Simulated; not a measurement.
An input for the program (Sr2TiSnO6 (Fm-3m)):

```yaml
crystal:
  lattice:
    - [0.0, 4.02926758, 4.02926758]
    - [4.02926758, 0.0, 4.02926758]
    - [4.02926758, 4.02926758, 0.0]
  atoms:
    - { symbol: Sr, position: [0.25, 0.25, 0.25] }
    - { symbol: Sr, position: [0.75, 0.75, 0.75] }
    - { symbol: Ti, position: [0.5, 0.5, 0.5] }
    - { symbol: Sn, position: [0.0, 0.0, 0.0] }
    - { symbol: O, position: [0.74410874, 0.25589126, 0.25589126] }
    - { symbol: O, position: [0.25589126, 0.74410874, 0.74410874] }
    - { symbol: O, position: [0.25589126, 0.74410874, 0.25589126] }
    - { symbol: O, position: [0.74410874, 0.25589126, 0.74410874] }
    - { symbol: O, position: [0.25589126, 0.25589126, 0.74410874] }
    - { symbol: O, position: [0.74410874, 0.74410874, 0.25589126] }
kpoints:
  mp_grid: { grid: [4, 4, 4] }
hamiltonian:
  xc: pbe
  pseudopotentials: { kind: paw, paw: { folder: soft_1 } }
scf:
  occupations: { method: fixed }
gw:
  n_empty_bands: 212
  ecut_chi: 150
  qp_bands: [v1, c1]
  qp_kpoints: []
  bse:
    transition_bands: [v17, c7]
    qp_source: scissors
    spin: singlet
    broadening: 0.05
    e_max: 11
    de: 0.1
    n_excitons: 12
    scissors: 1.871
```

```sh
dft run input.yaml --threads 2 --pin off --max-ram 92160MiB --backend cuda --events-out ev --progress --plain --runs-dir out --devices 1 --max-vram 13GiB
```

Q: How long will it take on 1 × NVIDIA H100 80GB HBM3 (shared by 6 runs) with 2 threads of AMD EPYC 7R13 (Zen 3), shared host, and how much memory?

It took 22 s; on shared hardware allow 11 s to 44 s. Peak host memory was 2.0 GiB. The sizes that set the cost: 2637 plane waves a state, 8 irreducible k points, 253 bands summed, 537 plane waves in the screening, 7786 rows in the electron-hole matrix and 9 SCF cycles.

The kernel grows as the square of the matrix size, and full diagonalisation as its cube.

[Paths, hosts, dates, memory and timing lines, banners, echoed tables and standing remarks are left out of the program output.]

[Logs are printed without paths, hosts, clocks, repeated set-up lines and the standing remarks that a program may print on its own settings, such as how far it seeks lower states.]

[Runs of the session that timed out or met a known fault of the program may be left out.]

[Cells called generated may have been cut or substituted from an entry of the Crystallography Open Database or the Materials Project.]

[Hosts, paths, dates, database ids (printed as entryN), source tags and the programs' standing remarks are cut or masked in the printed files.]
